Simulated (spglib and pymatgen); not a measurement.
Simulated powder pattern, Fe Kα, λ = 1.93735 Å (kinematic, ideal powder, no thermal factors, no anomalous dispersion; the 14 strongest lines at most, above 1 %, up to 2θ = 90°):

| 2θ (°) | I/Imax (%) |
|---|---|
| 26.97 | 7.4 |
| 38.80 | 100 |
| 42.09 | 52 |
| 42.35 | 54 |
| 48.36 | 31 |
| 50.93 | 32 |
| 55.61 | 21 |
| 56.45 | 5.5 |
| 66.01 | 11 |
| 72.31 | 25 |
| 76.74 | 17 |
| 77.46 | 8.6 |
| 79.46 | 22 |
| 83.78 | 21 |

Q: Pick the candidate that matches the pattern.
A. Tm5BiPt2, I4/mcm (No. 140), a = b = 7.6476 Å, c = 13.6198 Å, α = β = γ = 90.00°
B. Tm6FeSb2, P-62m (No. 189), a = b = 8.0700 Å, c = 4.1197 Å, α = β = 90.00°, γ = 120.00°
C. Tm6CoBi2, P-62m (No. 189), a = b = 8.2054 Å, c = 4.0860 Å, α = β = 90.00°, γ = 120.00°
D. Tm6FeBi2, P-62m (No. 189), a = b = 8.1929 Å, c = 4.1536 Å, α = β = 90.00°, γ = 120.00°

A: D, Tm6FeBi2, P-62m (No. 189), a = b = 8.1929 Å, c = 4.1536 Å, α = β = 90.00°, γ = 120.00°

Other candidates: Tm6FeSb2, DFT-relaxed, Materials Project mp-11204; Tm5BiPt2, DFT-relaxed, Materials Project mp-1207970; Tm6CoBi2, DFT-relaxed, Materials Project mp-569871.

The structure is the DFT-relaxed one (GGA, GGA+U or r2SCAN) of Materials Project entry mp-1206935. (spglib and pymatgen; tolerance 0.01 Å.)
